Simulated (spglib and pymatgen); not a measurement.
```cif
data_Tm4
_chemical_formula_sum 'Tm4'
_space_group_name_H-M_alt 'Fm-3m'
_space_group_IT_number 225
_space_group_name_Hall '-F 4 2 3'
_cell_length_a 4.93605
_cell_length_b 4.93605
_cell_length_c 4.93605
_cell_angle_alpha 90.000
_cell_angle_beta 90.000
_cell_angle_gamma 90.000
loop_
_atom_site_label
_atom_site_type_symbol
_atom_site_symmetry_multiplicity
_atom_site_Wyckoff_symbol
_atom_site_fract_x
_atom_site_fract_y
_atom_site_fract_z
_atom_site_occupancy
Tm1 Tm 4 a 0.00000 0.00000 0.00000 1
```

Task: List the strongest reflections for Mo Kα radiation (λ = 0.71073 Å).

Result: Simulated powder pattern, Mo Kα, λ = 0.71073 Å (kinematic, ideal powder, no thermal factors, no anomalous dispersion; the 30 strongest lines at most, above 1 %, up to 2θ = 45°):

| 2θ (°) | d (Å) | I/Imax (%) | hkl |
|---|---|---|---|
| 14.33 | 2.850 | 100 | (111) |
| 16.56 | 2.468 | 52 | (200) |
| 23.50 | 1.745 | 41 | (220) |
| 27.63 | 1.488 | 51 | (311) |
| 28.88 | 1.425 | 15 | (222) |
| 33.47 | 1.234 | 7.1 | (400) |
| 36.58 | 1.132 | 21 | (331) |
| 37.56 | 1.104 | 20 | (420) |
| 41.30 | 1.008 | 14 | (422) |
| 43.94 | 0.950 | 15 | (511)+(333) |

The structure is the DFT-relaxed one (GGA, GGA+U or r2SCAN) of Materials Project entry mp-10660. Worked out with spglib and pymatgen to 0.01 Å.
